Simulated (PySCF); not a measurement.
Gas-phase reaction: GeCl₂ + 4 H → GeH₃Cl + HCl

Computed with PySCF (xtb for GFN2) and rigid-rotor harmonic-oscillator thermochemistry at 1 bar. † marks an energy on the PBE0/def2-TZVP geometry and frequencies; other levels use their own. CCSD(T) freezes the core. 6-31G* has spherical d functions here. Open shells (unrestricted): H (multiplicity 2); the rest are closed-shell singlets. GFN2 has no spin-polarisation term. B3LYP is the form with VWN-RPA correlation. Ge: all electrons, no relativistic terms. CCSD(T) isn't extrapolated to the basis-set limit.

```tsv
level	ΔH°(298 K), kJ
B3LYP/def2-TZVP†	-846
BLYP/def2-TZVP†	___
CCSD(T)/def2-SVP†	-844
GFN2-xTB	-884
HF/6-31G*	___
M06-2X/def2-TZVP†	___
PBE0/def2-TZVP	-827
ωB97M-V/def2-TZVP†	___
ωB97X-V/def2-TZVP†	-862
```

Complete the blanks.


- BLYP/def2-TZVP†, ΔH°(298 K), kJ: -813
- HF/6-31G*, ΔH°(298 K), kJ: -657
- M06-2X/def2-TZVP†, ΔH°(298 K), kJ: -837
- ωB97M-V/def2-TZVP†, ΔH°(298 K), kJ: -849
